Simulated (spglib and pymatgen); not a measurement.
## Sn2Ru: a form to analyse

This cell was written in a non-standard basis with a shifted origin.

```cif
data_Ru2Sn4
_chemical_formula_sum 'Ru2 Sn4'
_space_group_name_H-M_alt 'P 1'
_space_group_IT_number 1
_cell_length_a 9.03313
_cell_length_b 5.36049
_cell_length_c 5.36049
_cell_angle_alpha 106.863
_cell_angle_beta 90.000
_cell_angle_gamma 32.588
loop_
_space_group_symop_operation_xyz
  'x, y, z'
loop_
_atom_site_label
_atom_site_type_symbol
_atom_site_fract_x
_atom_site_fract_y
_atom_site_fract_z
_atom_site_occupancy
Ru1 Ru 0.39358 0.65920 0.67995 1
Ru2 Ru 0.89358 0.65920 0.67995 1
Sn1 Sn 0.48087 0.98462 0.50537 1
Sn2 Sn 0.98087 0.65920 0.17995 1
Sn3 Sn 0.80629 0.33378 0.85453 1
Sn4 Sn 0.30629 0.65920 0.17995 1
```

**Question.** What is the symmetry of this crystal? Give space group, standard cell and sites.

**Answer.** Tetragonal, point group 4/mmm, Pearson symbol tI12; the primitive cell holds 6 atoms. Sites, in one of the equivalent choices of origin:

Space group I4/mcm (No. 140); a = 6.387 Å, b = 6.387 Å, c = 5.774 Å, α = 90.00°, β = 90.00°, γ = 90.00°

| atom | site | symmetry | x | y | z |
|---|---|---|---|---|---|
| Sn | 8h | m.2m | 0.3373 | 0.1627 | 0.0000 |
| Ru | 4a | 422 | 0.0000 | 0.0000 | 0.2500 |

Structure: Materials Project mp-510219, relaxed with DFT. (spglib and pymatgen; tolerance 0.01 Å.)
